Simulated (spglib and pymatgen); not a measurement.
Space group Cmmm (No. 65); a = 7.785 Å, b = 13.678 Å, c = 3.224 Å, α = β = γ = 90.00°

| atom | site | symmetry | x | y | z |
|---|---|---|---|---|---|
| Sc | 8q | ..m | 0.2104 | 0.1282 | 0.5000 |
| Sc | 2b | mmm | 0.0000 | 0.5000 | 0.0000 |
| Re | 4i | m2m | 0.0000 | 0.2849 | 0.0000 |
| C | 2a | mmm | 0.0000 | 0.0000 | 0.0000 |
| C | 4e | ..2/m | 0.2500 | 0.2500 | 0.0000 |
| C | 4g | 2mm | 0.1731 | 0.0000 | 0.0000 |
| C | 4j | m2m | 0.5000 | 0.1191 | 0.5000 |

Question: List the spots of the zero-order Laue zone for the beam along [211].

Answer: one of each Friedel pair, out to 0.78 1/Å (kinematic intensities, thin crystal, no double diffraction; above 0.5 % of the strongest):

```
hkl      g (1/Å)  d (Å)  I (%)
-------  -------  -----  -----
1 -1 -1    0.344  2.910    5.9
2 -4 0     0.389  2.569    100
1 -3 1     0.401  2.494     20
3 -5 -1    0.615  1.626     79
0 2 -2     0.637  1.569    9.0
2 -2 -2    0.687  1.455    4.7
3 -7 1     0.712  1.405     31
4 -8 0     0.779  1.284     12
```

The structure is the DFT-relaxed one (GGA, GGA+U or r2SCAN) of Materials Project entry mp-28767. (spglib and pymatgen; tolerance 0.01 Å.)
